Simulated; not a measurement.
A set of related cells and their density of states at the Fermi level.

Cell A: Nb (bcc, Im-3m), 1 atom in the cell; spin state with PBE: run without spin, k-point mesh 26×26×26 on the run's own vectors.
```
Nb
1.0
   -1.65577     1.65577     1.65577
    1.65577    -1.65577     1.65577
    1.65577     1.65577    -1.65577
Nb
1
Direct
  0.00000   0.00000   0.00000
```

Cell B: NbH (Cmme), 4 atoms in the cell; this is a cell whose start was taken from, or built on, an entry of a structure database, and that this text hasn't matched to a measured one; spin state with PBE: run without spin, k-point mesh 12×12×8 on the run's own vectors.
```
NbH
1.0
    1.82666    -2.39704     0.00000
    1.82666     2.39704     0.00000
    0.00000     0.00000     4.79879
Nb H
2 2
Cartesian
  1.82666   1.19852   1.28589
  1.82666  -1.19852   3.51289
  2.73999   0.00000   0.00000
  0.91333   0.00000   0.00000
```

Computed with an electronic-structure code (plane waves, PAW), the program's default PAW set, cutoff 500 eV. The structures are at rest with PBE; other levels are single points on them. Neutral cells; Fermi-Dirac smearing of at most 0.10 eV in the solids, energies taken to zero width. The lattices are those relaxed with PBE, so at other levels the solids can be strained. Spin-orbit coupling is left out. A dispersion term ran beside these levels; it doesn't touch the electrons. Both spins, broadened by a Gaussian of 0.2 eV on the run's mesh.

### Question
What does r2SCAN give for the density of states at the Fermi level of each cell (states/eV per atom)?

### Answer
| cell | r2SCAN |
|---|---|
| A | 1.4 |
| B | 0.25 |

With r2SCAN the value of A exceeds that of B by 1.15 states/eV per atom.

The program is a code for electronic structure.
